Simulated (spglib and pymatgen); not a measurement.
# EuTiClO$_{3}$ structure problem

An unreduced description of a crystal follows.

```
CELL_PARAMETERS angstrom
      1.94165    -6.18059    -8.00457
      5.26999     0.12808    -0.62374
     -1.13777    -3.10473     2.12127
ATOMIC_POSITIONS crystal
  Cl 0.68112 0.51900 0.26393
  Cl 0.87556 0.96660 0.48773
  Eu 0.57645 0.18410 0.59648
  Eu 0.98023 0.30150 0.15518
  O  0.39766 0.59000 0.79943
  O  0.21870 0.40904 0.20895
  O  0.15902 0.89560 0.95223
  O  0.51634 0.04156 0.02521
  O  0.33798 0.07656 0.54271
  O  0.04034 0.44404 0.72645
  Ti 0.34297 0.98114 0.99500
  Ti 0.21371 0.50446 0.75666
```

Determine the space group and list the independent atoms.

Monoclinic, point group 2/m, Pearson symbol mS24; the primitive cell holds 12 atoms. Sites, in one of the equivalent choices of origin:

Space group C2/m (No. 12); a = 9.863 Å, b = 3.929 Å, c = 10.298 Å, α = γ = 90.00°, β = 106.51°

```json
[
 {"atom": "Eu", "site": "4i", "symmetry": "m", "x": "0.2207", "y": "0.0000", "z": "0.2019"},
 {"atom": "Ti", "site": "4i", "symmetry": "m", "x": "0.3808", "y": "0.0000", "z": "0.5646"},
 {"atom": "Cl", "site": "4i", "symmetry": "m", "x": "0.3881", "y": "0.5000", "z": "0.0972"},
 {"atom": "O", "site": "4i", "symmetry": "m", "x": "0.1494", "y": "0.5000", "z": "0.2620"},
 {"atom": "O", "site": "4i", "symmetry": "m", "x": "0.4236", "y": "0.0000", "z": "0.3807"},
 {"atom": "O", "site": "4i", "symmetry": "m", "x": "0.1669", "y": "0.0000", "z": "0.4404"}
]
```

The structure is the DFT-relaxed one (GGA, GGA+U or r2SCAN) of Materials Project entry mp-555860. Worked out with spglib and pymatgen to 0.01 Å.
